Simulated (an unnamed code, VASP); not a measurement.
**Cross-check of ZrTeSe between VASP and the unnamed code**

One calculation is typed for both programs; each brings its own data sets. How far apart do they land? Of the first pair: The structure shown is the start of the unnamed-code relaxation below; VASP solves that cell, so the two are compared at the walk's first step.

Calculated with the unnamed code; plane waves, with VASP 6.6.1 beside it; PBE.

### 1. The starting structure

The cell holds 3 atoms: 1 Te, 1 Zr and 1 Se. Cell: a = 3.884 Å, b = 3.884 Å, c = 30.342 Å, α = 90.0°, β = 90.0°, γ = 60.0°. Vacuum lies along c. The height across the vacuum is the one that the program set for its solve, not the one typed.

### 2. The unnamed code: relaxation, PBE

The unnamed code runs on its default PAW (the set named soft_2) files.

The two programs are compared at the cell with which this relaxation starts, whose forces are those of its first step.

Input file input.yaml:

```yaml
crystal:
  lattice:
    - [3.88401291, 0.0, 0.0]
    - [1.94200646, 3.36365385, 0.0]
    - [0.0, 0.0, 19.27103171]
  atoms:
    - { symbol: Te, position: [0.33333333, 0.33333333, 0.58486914] }
    - { symbol: Zr, position: [0.0, 0.0, 0.4903919] }
    - { symbol: Se, position: [0.66666667, 0.66666667, 0.41513086] }
  periodic: [true, true, false]
kpoints:
  mp_grid: { grid: [8, 8, 1] }
scf:
  occupations: { method: fermi_dirac, width: 0.05 }
hamiltonian:
  xc: pbe
  pseudopotentials: { kind: paw }
output:
  forces: true
  stress: true
relax:
  f_tol: 0.02
  max_steps: 50
  cell: {}
```

The run is started by

```
$ dft run input.yaml --threads 4 --pin off --max-ram 8192MiB --backend cpu --events-out ev --progress --plain --runs-dir out
```

Numbers of over 12 decimals in the logs are rounded to 6 here.

The program printed:

```text
Warning: crystal.periodic: the lattice vector that does not repeat stood 0.000° off the slab's normal, 19.271 Å along it as the deck builds it. The run solves the slab on a vector along the normal, 30.342 Å long, with every atom where it was (on the deck's vector they left 16.00 Å outside them, and the widest stretch free of ions among them is 1.82 Å). A fractional position that the run reports is one of the run's ce [...]
crystal.periodic: the lattice vector that does not repeat stood 0.000° off the slab's normal, 19.271 Å along it as the deck builds it. The run solves the slab on a vector along the normal, 30.342 Å long, with every atom where it was (on the deck's vector they left 16.00 Å outside them, and the widest stretch free of ions among them is 1.82 Å). A fractional position that the run reports is one of the run's cell, which [...]
Engine: dft, x86_64-unknown-linux-gnu
Pseudopotentials: kind: paw
Pseudopotential: Te, paw, valence charge 16, recommended cutoff 420 eV (normal), Te.paw
Pseudopotential: Zr, paw, valence charge 12, recommended cutoff 420 eV (normal), Zr.paw
Pseudopotential: Se, paw, valence charge 16, recommended cutoff 420 eV (normal), Se.paw
Functional definition: PBE
  parameter kappa = 0.804
  parameter beta = 0.066725
  exchange = pbe_x(kappa = kappa, mu = beta*pi^2/3)
  correlation = pbe_c(beta = beta)
Crystal: 3 atoms, lattice volume = 396.403 Å³
Basis set: ecut = 420 eV, 7829 PW (Γ), exchange–correlation on 54×54×432 points (8 copies of the dense FFT grid, shifted against one another)
Bands: 27, of which v1, the nominal top of the filled ones, is band 22 counted from 1 (21 counted from 0)
Symmetry: 6 space group operations
Space group: P3m1 (ITA 156), of the structure as read, at distance tolerance 7.3e-5 Å
k-points: 10 of 64 (time reversal used)
Non-local potential: Te, projectors of the file, l = 0: 2, l = 1: 2, l = 2: 2, l = 3: 2
Non-local potential: Zr, projectors of the file, l = 0: 3, l = 1: 2, l = 2: 2, l = 3: 2
Non-local potential: Se, projectors of the file, l = 0: 2, l = 1: 2, l = 2: 3, l = 3: 1
PAW form: soft (Blöchl's): semilocal exchange-correlation on the pseudo side does not see the compensation charge
PAW one-centre angular grid: Te, 590 points (default); XC on 64 Gauss nodes
PAW one-centre angular grid: Zr, 590 points (default); XC on 64 Gauss nodes
PAW one-centre angular grid: Se, 590 points (default); XC on 64 Gauss nodes
Initial density: superposition of atomic densities (neutral atoms: chi_scale 0, normalization atom), corrected by the library's trained network
Initial wavefunctions: pseudopotential atomic-orbital guess
Functional: x = pbe(κ = 0.804, μ = 0.219515), c = pbe(β = 0.066725)
SCF iter   1: F=—  HF=-16636.215858 eV  |F-HF|=—  |Δ(HF+E_count)|=         —  Δρ=1.28e-3  dr2=6.69e-2  ethr=1.77e-3  ⟨swp⟩=12.9  Hψ=1708  notcnv=0
[...]
SCF iter   6: F=—  HF=-16636.149724 eV  |F-HF|=—  |Δ(HF+E_count)|=   8.86e-5  Δρ=2.10e-5  dr2=1.94e-6  ethr=5.18e-8  ⟨swp⟩=4.0  Hψ=611  notcnv=0
SCF iter   7: F=-16636.149727 eV  HF=-16636.149727 eV  |F-HF|=1.57e-7  |Δ(HF+E_count)|=   3.19e-6  Δρ=6.12e-6  dr2=1.63e-7  ethr=6.82e-10  ⟨swp⟩=6.8  Hψ=1185  notcnv=0
SCF 2 converged in 7 iterations: F = -16636.149727 eV  dr2 = 1.63e-7
relax step   2: F+E_penalty+E_count = -16636.14972728 eV  Δ(F+E_penalty+E_count) = +6.116e-2 eV  max|allowed force component| = 9.253e-1 eV/Å  Δτ_max = 0.1703 Å  P = -1.547 N/m  Ω = 393.577 Å³  energy of the carried Pulay correction = +7.737e-5 eV  fix = [c, alpha, beta]  (7 SCF iters, dr2 threshold 3.00e-7 eV, rejected (line search))
[...]
relax step   3: F+E_penalty+E_count = -16636.23873504 eV  Δ(F+E_penalty+E_count) = -2.785e-2 eV  max|allowed force component| = 3.639e-2 eV/Å  Δτ_max = 0.0631 Å  P = -0.118 N/m  Ω = 396.245 Å³  energy of the carried Pulay correction = +4.304e-6 eV  fix = [c, alpha, beta]  reactions: c -0.000 N/m  (11 SCF iters, accepted)
[...]
relax step   4: F+E_penalty+E_count = -16636.23889717 eV  Δ(F+E_penalty+E_count) = -1.621e-4 eV  max|allowed force component| = 4.481e-3 eV/Å  Δτ_max = 0.0033 Å  P = -0.025 N/m  Ω = 395.989 Å³  energy of the carried Pulay correction = +1.131e-5 eV  fix = [c, alpha, beta]  reactions: c -0.000 N/m  (5 SCF iters, dr2 threshold 8.28e-8 eV, accepted)
[...]
relax step   5: F+E_penalty+E_count = -16636.23888774 eV  Δ(F+E_penalty+E_count) = +9.426e-6 eV  max|allowed force component| = 4.497e-3 eV/Å  Δτ_max = 0.0000 Å  P = -0.026 N/m  Ω = 395.989 Å³  fix = [c, alpha, beta]  reactions: c -0.000 N/m  stress off target by 2.59e-2 N/m on what of the cell is left free  SCF on the basis re-selected at this cell (its energy is not comparable with the rows above)  (6 SCF iters)
basis re-selected at this cell: Δ(F+E_penalty+E_count) = +9.426e-6 eV, ΔP = -0.000 N/m vs the last step (what re-selecting the basis moved, of the pressure what is left beyond the Pulay correction that the steps carried, after the strain that the cell walked since its last selection, with what the two solves' SCF thresholds leave and, on support functions, any second-order correction that the steps lacked; it is no m [...]
SCF converged after 6 iterations
Free energy (F): -16636.238888 eV
Harris-Foulkes:  -16636.238888 eV  (|F-HF|=2.55e-11)
Internal energy: -16636.231943 eV  (E = F + TS)
E sigma→0 (E₀):  -16636.235415 eV
Entropy (-TS):   -0.006945 eV (-2.315 meV/atom)
Fermi energy:    -4.898300 eV
--- Per-component energies (eV) ---
  E_band       = -1398.465987
  E_kinetic    = 630.744153
  E_local      = -82687.033943  (includes V_loc(G=0)·N_el)
  E_nonlocal   = -827.361645
  E_hartree    = 41059.576024
  E_xc         = -390.283867
  E_vxc        = -393.295215  (∫ρ·V_xc dr)
  E_paw        = -9527.167693  (= ΣΔE_a)
  E_vpaw       = -240.670363  (= ΣTr[D̂ρ^β])
  E_aug_tail   = -0.000753  (compensation charges beyond the density's cutoff)
  E_ewald      = 35105.295782
  E_smearing   = -0.006945  (= −TS)
  E_closure    = -0.000000  (closes the sum)
  Σ components = -16636.238888   (vs F -16636.238888, Δ=0.00e0)
--- Forces (eV/Å), atoms counted from 1 ---
  atom   1  Te    -0.00000000    -0.00000000     0.00011724
  atom   2  Zr     0.00000000     0.00000000    -0.00449708
  atom   3  Se     0.00000000     0.00000000     0.00438025
  max |Σ_I F_I| component: 3.99e-7 eV/Å
--- 2D stress c σ (N/m, compression-positive) ---
       -0.025932       0.000000      -0.000000
       -0.000000      -0.025932       0.000000
       -0.000000       0.000000      -0.000000
  P = ½ c Tr σ = -0.0259 N/m
--- Relaxed structure (4 steps of the walk, 3 accepted, 1 SCFs on fresh bases) ---
  F+E_penalty+E_count = -16636.23888774 eV   max|allowed force component| = 4.497e-3 eV/Å   (the final SCF, on the basis selected at the relaxed cell)
  cell:  # Å, volume = 395.9886 Å³
    - [3.881981, -2.8852414571414215e-9, 0]
    - [1.940991, 3.361894, 0]
    - [0, 0, 30.342064]
  atoms:
    - { symbol: Te, position: [0.333333, 0.333333, 0.373436] }
    - { symbol: Zr, position: [0, 0, 0.311052] }
    - { symbol: Se, position: [0.666667, 0.666667, 0.262098] }
```

Elapsed: 9.7 s, on 4 threads of Intel Xeon Platinum 8488C (Sapphire Rapids), shared host; peak memory 0.77 GiB.

Reading the cycles: dr2 is the Hartree energy of the density residual (eV), the measure of convergence; HF is the Harris–Foulkes estimate of the energy, which meets the free energy F at convergence.

### 3. VASP: single point, PBE, start cell, pair 1

The same cell, functional, mesh and smearing now go to VASP, with its own data sets.

Lines of VASP's logs that name or quote its potential files are left out.

Input file INCAR:

```
SYSTEM = ZrTeSe
PREC = Accurate
ENCUT = 400
EDIFF = 1E-06
NELM = 120
ISMEAR = -1
SIGMA = 0.05
LREAL = .FALSE.
ALGO = Normal
GGA = PE
NBANDS = 18
LASPH = .TRUE.
LORBIT = 11
LWAVE = .FALSE.
LCHARG = .FALSE.
ISIF = 2
LDIPOL = .TRUE.
IDIPOL = 3
DIPOL = 0.5 0.5 0.315
LVHAR = .TRUE.
GGA_COMPAT = .FALSE.
NELMDL = -8
```

Input file POSCAR:

```
ZrTeSe
1.0
    3.8840130000      0.0000000000      0.0000000000
    1.9420060000      3.3636540000      0.0000000000
    0.0000000000      0.0000000000     30.3420640000
Te Zr Se
1 1 1
Direct
    0.3333332475      0.3333333333      0.3714655667
    0.0000000000      0.0000000000      0.3114606178
    0.6666667525      0.6666666667      0.2636603759
```

Input file KPOINTS:

```
Automatic mesh
0
Gamma
8 8 1
0 0 0
```

PAW data sets: Te, Zr_sv and Se (PBE family, release 64).

The run is started by

```
$ mpirun -np 1 vasp_std
```

The program printed:

```text
[banner, memory and clock lines left out]
running    1 mpi-ranks, on    1 nodes
 distrk:  each k-point on    1 cores,    1 groups
 distr:  one band on    1 cores,    1 groups

 POSCAR found type information on POSCAR TeZrSe
 POSCAR found :  3 types and       3 ions
 LDA part: xc-table for (Slater+PW92), standard interpolation
 POSCAR, INCAR and KPOINTS ok, starting setup
 FFT: planning ... GRIDC
 FFT: planning ... GRID_SOFT
 FFT: planning ... GRID
 WAVECAR not read
 entering main loop
       N       E                     dE             d eps       ncg     rms          rms(c)
DAV:   1     0.124678937368E+03    0.12468E+03   -0.89944E+03   488   0.779E+02
DAV:   2    -0.551787664916E+01   -0.13020E+03   -0.12755E+03   534   0.183E+02
DAV:   3    -0.193463069008E+02   -0.13828E+02   -0.13799E+02   692   0.529E+01
DAV:   4    -0.198279230451E+02   -0.48162E+00   -0.48072E+00   496   0.848E+00
DAV:   5    -0.198431827473E+02   -0.15260E-01   -0.15254E-01   592   0.155E+00
DAV:   6    -0.198434469470E+02   -0.26420E-03   -0.26414E-03   504   0.219E-01
DAV:   7    -0.198434542357E+02   -0.72887E-05   -0.72876E-05   576   0.333E-02
DAV:   8    -0.198434543932E+02   -0.15751E-06   -0.15748E-06   480   0.514E-03    0.128E+01
DAV:   9    -0.185743312200E+02    0.12691E+01   -0.51552E+00   398   0.118E+01    0.588E+00
DAV:  10    -0.185119585004E+02    0.62373E-01   -0.77050E-01   482   0.410E+00    0.229E+00
DAV:  11    -0.185007590907E+02    0.11199E-01   -0.13703E-01   482   0.192E+00    0.800E-01
DAV:  12    -0.184998765509E+02    0.88254E-03   -0.12152E-02   504   0.718E-01    0.268E-01
DAV:  13    -0.184989079039E+02    0.96865E-03   -0.16884E-03   544   0.297E-01    0.113E-01
DAV:  14    -0.184985170073E+02    0.39090E-03   -0.55315E-04   512   0.125E-01    0.561E-02
[...]
DAV:  20    -0.184988681891E+02   -0.59727E-04   -0.29673E-06   430   0.500E-03    0.258E-03
DAV:  21    -0.184988830827E+02   -0.14894E-04   -0.18626E-07   408   0.158E-03    0.776E-04
DAV:  22    -0.184989009644E+02   -0.17882E-04   -0.97042E-07   364   0.238E-03    0.665E-04
DAV:  23    -0.184989075035E+02   -0.65392E-05   -0.16449E-07   364   0.110E-03    0.180E-04
DAV:  24    -0.184989124648E+02   -0.49613E-05   -0.16702E-07   348   0.943E-04    0.142E-04
DAV:  25    -0.184989140808E+02   -0.16159E-05   -0.18798E-08   352   0.402E-04    0.698E-05
DAV:  26    -0.184989154568E+02   -0.13760E-05   -0.29715E-08   328   0.403E-04    0.155E-04
DAV:  27    -0.184989156197E+02   -0.16290E-06   -0.54454E-10   298   0.122E-04
   1 F= -.18498916E+02 E0= -.18495104E+02  d E =-.762233E-02
```

(Continued in part 2 of 2.)

[Lines on the potential files, build, host, timing and source positions are cut from VASP's logs without a mark.]

[Logs are printed without paths, hosts, clocks, repeated set-up lines and the standing remarks that a program may print on its own settings, such as how far it seeks lower states.]

[Hosts, paths, dates, database ids (printed as entryN), source tags and the programs' standing remarks are cut or masked in the printed files.]

[VASP runs that did not converge can be left out without a line of their own.]
